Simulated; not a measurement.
Input and output of a self-consistent single point for BaGe2 (Fddd, 6 atoms in the cell) (unnamed code).

Method: LDA (PW92) with spin-orbit coupling, default PAW files made with PBE (plane waves; the unnamed code).

```
BaGe2
1.0
    0.00000     5.09792     5.27268
    2.95993     0.00000     5.27268
    2.95993     5.09792     0.00000
Ge Ba
4 2
Direct
  0.66350   0.33650   0.66350
  0.33650   0.66350   0.33650
  0.58650   0.91350   0.58650
  0.91350   0.58650   0.91350
  0.00000   0.00000   0.00000
  0.25000   0.25000   0.25000
```

Reference input (self-consistent single point, DFT, PBE, plane waves, default PAW files): basis.ecutwfc = 420 eV; kpoints.mp_grid.grid = 6 6 6; hamiltonian.xc = pbe; hamiltonian.pseudopotentials = {kind: paw} (the program's default PAW files); scf.occupations.method = gaussian; scf.occupations.width = 0.2 eV. This run's input differs from it in these lines:

Input for the unnamed code:
```diff
@@ -19,5 +19,8 @@
 hamiltonian:
-  xc: pbe
+  xc: lda
   pseudopotentials:
     kind: paw
+magnetization:
+  noncollinear: true
+  spin_orbit: true
 scf:
```

Output, abridged:

```
SCF iter   1: F=—  HF=-28434.437120 eV  |F-HF|=—  |Δ(HF+E_count)|=         —  Δρ=4.37e-2  dr2=9.42e0  dr2_m=0.00e0 (ungated)  ethr=3.10e-3  |M|=0.00e0 ∫|m|=0.00e0 μB  |m|>n=0.0e0 m-floor=0.0e0 τ_xc=0.0e0  β_m=0.30  ⟨swp⟩=8.5  Hψ=11059  notcnv=0
all-band conjugate gradients solve this SCF's bands
preconditioner: auto → Kerker (q_TF=auto, 2.412 Å⁻¹)
spin=Noncollinear: Kerker preconditioning applied to the charge; magnetization (m_x, m_y, m_z) channels mix plain (no charge-response kernel on spin).
   [... lines left out ...]
SCF iter   8: F=—  HF=-28431.237150 eV  |F-HF|=—  |Δ(HF+E_count)|=   1.30e-7  Δρ=7.74e-6  dr2=1.12e-7  dr2_m=0.00e0 (ungated)  ethr=2.60e-9  |M|=0.00e0 ∫|m|=0.00e0 μB  |m|>n=0.0e0 m-floor=0.0e0 τ_xc=0.0e0  β_m=0.99  ⟨swp⟩=2.2  Hψ=2608  notcnv=0  defer=222
SCF iter   9: F=-28431.237150 eV  HF=-28431.237150 eV  |F-HF|=1.22e-9  |Δ(HF+E_count)|=  2.33e-10  Δρ=1.16e-6  dr2=2.57e-9  dr2_m=0.00e0 (ungated)  ethr=1.32e-10  |M|=0.00e0 ∫|m|=0.00e0 μB  |m|>n=0.0e0 m-floor=0.0e0 τ_xc=0.0e0  ⟨swp⟩=12.8  Hψ=10880  notcnv=0
SCF 1 converged in 9 iterations: F = -28431.237150 eV  dr2 = 2.57e-9
Magnetization: |M| = 0.0000 μB,  M = (+0.0000, +0.0000, +0.0000) μB
Absolute magnetization: 0.0000 μB (∫|m|)
  site 0: m = (+0.0000, +0.0000, +0.0000) μB, |m| = 0.0000 μB  (R = 1.29 Å)
  site 1: m = (+0.0000, +0.0000, +0.0000) μB, |m| = 0.0000 μB  (R = 1.29 Å)
  site 2: m = (+0.0000, +0.0000, +0.0000) μB, |m| = 0.0000 μB  (R = 1.29 Å)
  site 3: m = (+0.0000, +0.0000, +0.0000) μB, |m| = 0.0000 μB  (R = 1.29 Å)
  site 4: m = (+0.0000, +0.0000, +0.0000) μB, |m| = 0.0000 μB  (R = 1.30 Å)
  site 5: m = (+0.0000, +0.0000, +0.0000) μB, |m| = 0.0000 μB  (R = 1.30 Å)
Free energy (F): -28431.237150 eV
Internal energy: -28431.100740 eV  (E = F + TS)
E sigma→0 (E₀):  -28431.168945 eV
Entropy (-TS):   -0.136410 eV (-22.735 meV/atom)
Fermi energy:    9.190796 eV
   [... lines left out ...]
  atom   6  Ba     0.00000000     0.00000000     0.00000000
--- Stress (GPa, compression-positive) ---
       -1.784469       0.000000       0.000000
        0.000000      -3.212895       0.000000
        0.000000       0.000000       4.926523
  P = ⅓ Tr σ = -0.0236 GPa (-0.236 kbar)
  The stress holds the Pulay correction. Without it, at fixed plane waves, as pw.x and ABINIT print it: P = -0.0375 GPa
```

The run converged in 9 iterations. Against the reference run the pressure goes from 4.14 to -0.02 GPa and the largest force goes from 0.516 to 0.484 eV/Å.

The starting cell was generated: these elements placed on a structure prototype, without a prior relaxation; it need not be a known phase or ordering of this composition. Its lattice was rescaled by a random factor within 2.5 % of one. The unnamed code's pressure includes its estimate of the finite-basis (Pulay) stress.

Cost on one core of a shared machine: roughly 90 s.
